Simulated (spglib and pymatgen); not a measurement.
An unreduced description of a crystal follows.

```
DyTlPd
1.0
   -3.89380     6.74425     3.77354
    0.00000     0.00000     3.77354
    3.89380     6.74425     3.77354
Dy Pd Tl
3 3 3
Direct
  0.15778   0.69084   0.64517
  0.96254   0.28846   0.24279
  0.56016   0.88608   0.04755
  0.22683   0.45513   0.31183
  0.56016   0.28846   0.64517
  0.89349   0.12179   0.97850
  0.29224   0.78846   0.91309
  0.56016   0.05638   0.37725
  0.82808   0.52054   0.64517
```

Problem. Determine the space group and list the independent atoms.

Solution. Hexagonal, point group -6m2, Pearson symbol hP9; the primitive cell holds 9 atoms. Sites, in one of the equivalent choices of origin:

Space group P-62m (No. 189); a = 7.7876 Å, b = 7.7876 Å, c = 3.7735 Å, α = 90.00°, β = 90.00°, γ = 120.00°

| atom | site | symmetry | x | y | z |
|---|---|---|---|---|---|
| Dy | 3g | m2m | 0.4024 | 0.4024 | 0.5000 |
| Tl | 3f | m2m | 0.0000 | 0.2679 | 0.0000 |
| Pd | 2c | -6.. | 0.3333 | 0.6667 | 0.0000 |
| Pd | 1b | -62m | 0.0000 | 0.0000 | 0.5000 |

The structure is the DFT-relaxed one (GGA, GGA+U or r2SCAN) of Materials Project entry mp-11373. (spglib and pymatgen; tolerance 0.01 Å.)
